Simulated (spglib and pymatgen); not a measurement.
# Tb5CuPb3 structure problem

Data:

```xyz
18
Lattice="9.1747 0.0000 0.0000 -4.5873 7.9455 0.0000 0.0000 0.0000 6.7097" Properties=species:S:1:pos:R:3 pbc="T T T"
Tb    -3.4314     5.9433     5.0323
Tb    -1.1560     2.0022     1.6774
Tb     2.3119     0.0000     1.6774
Tb     6.8628     0.0000     5.0323
Tb     1.1560     2.0022     5.0323
Tb     3.4314     5.9433     1.6774
Tb     4.5873     2.6485     3.3549
Tb     0.0000     5.2970     3.3549
Tb     0.0000     5.2970     0.0000
Tb     4.5873     2.6485     0.0000
Cu     0.0000     0.0000     3.3549
Cu     0.0000     0.0000     0.0000
Pb    -1.7848     3.0914     5.0323
Pb    -2.8025     4.8542     1.6774
Pb     5.6051     0.0000     1.6774
Pb     3.5696     0.0000     5.0323
Pb     2.8025     4.8542     5.0323
Pb     1.7848     3.0914     1.6774
```

### Question
Find the space group, the conventional cell and the occupied Wyckoff positions.

### Answer
Hexagonal, point group 6/mmm, Pearson symbol hP18; the primitive cell holds 18 atoms. Sites, in one of the equivalent choices of origin:

Space group P6₃/mcm (No. 193); a = b = 9.1747 Å, c = 6.7097 Å, α = β = 90.00°, γ = 120.00°

```
atom  site  symmetry       x       y       z
----  ----  --------  ------  ------  ------
Tb      6g       m2m  0.2520  0.2520  0.7500
Tb      4d       3.2  0.3333  0.6667  0.0000
Cu      2b      -3.m  0.0000  0.0000  0.0000
Pb      6g       m2m  0.3891  0.3891  0.2500
```

The structure is the DFT-relaxed one (GGA, GGA+U or r2SCAN) of Materials Project entry mp-1208445. Analysis: spglib and pymatgen, 0.01 Å.
